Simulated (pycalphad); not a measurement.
**Solubility of Cr in β-Mn Mn**

Computed with pycalphad from the COST 507 light-alloy database (1999), at 1 atm. The database dates from 1999; later assessments differ in places, in temperatures and in the compounds included.

Each column gives the Cr content (wt.%) of the matrix in two-phase equilibrium with that one phase alone, all others suspended, so the columns of phases that are not stable there are metastable solubilities; "dissolved" means that the alloy named is a single phase.

| T (K) | against HIGH_SIGMA | against SIGMA | stable phases of Mn-10.28Cr (wt.%) |
|---|---|---|---|
| 1130 | 10 | 6.4 | β-Mn + SIGMA |
| 1170 | 9.7 | 7.0 | β-Mn + SIGMA |
| 1210 | 9.2 | 7.6 | β-Mn + SIGMA |
| 1250 | 8.7 | 8.3 | β-Mn + SIGMA |
| 1290 | 8.3 | 9.0 | β-Mn + HIGH_SIGMA |

Database names, with the compositions (at.%) that they take in these runs: SIGMA: Mn 81 Cr 19; HIGH_SIGMA: Mn 80-82 Cr 18-20.
